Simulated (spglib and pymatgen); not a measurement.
Space group C2/m (No. 12); a = 12.6778 Å, b = 3.8294 Å, c = 15.5028 Å, α = γ = 90.00°, β = 113.70°

```
atom  site  symmetry       x       y       z
----  ----  --------  ------  ------  ------
Mn      2c       2/m  0.5000  0.5000  0.5000
Mn      2a       2/m  0.0000  0.0000  0.0000
Sb      4i         m  0.3540  0.0000  0.1266
Sb      4i         m  0.2316  0.0000  0.3758
S       4i         m  0.3865  0.0000  0.5394
S       4i         m  0.0058  0.0000  0.1633
S       4i         m  0.1547  0.5000  0.0373
S       4i         m  0.1582  0.0000  0.6667
```

**Question.** How many optical modes are there at Γ, of which symmetry, and which show in IR and Raman spectra?

**Answer.** Point group 2/m, 14 atoms in the primitive cell, 42 modes. Γ = 12Ag + 6Bg + 8Au + 16Bu. Acoustic: Au + 2Bu. IR active: 7Au + 14Bu. Raman active: 12Ag + 6Bg. Silent: none. (Labels as in phonopy's character tables, standard setting.)

The structure is the DFT-relaxed one (GGA, GGA+U or r2SCAN) of Materials Project entry mp-10412. Analysis: spglib and pymatgen, 0.01 Å.
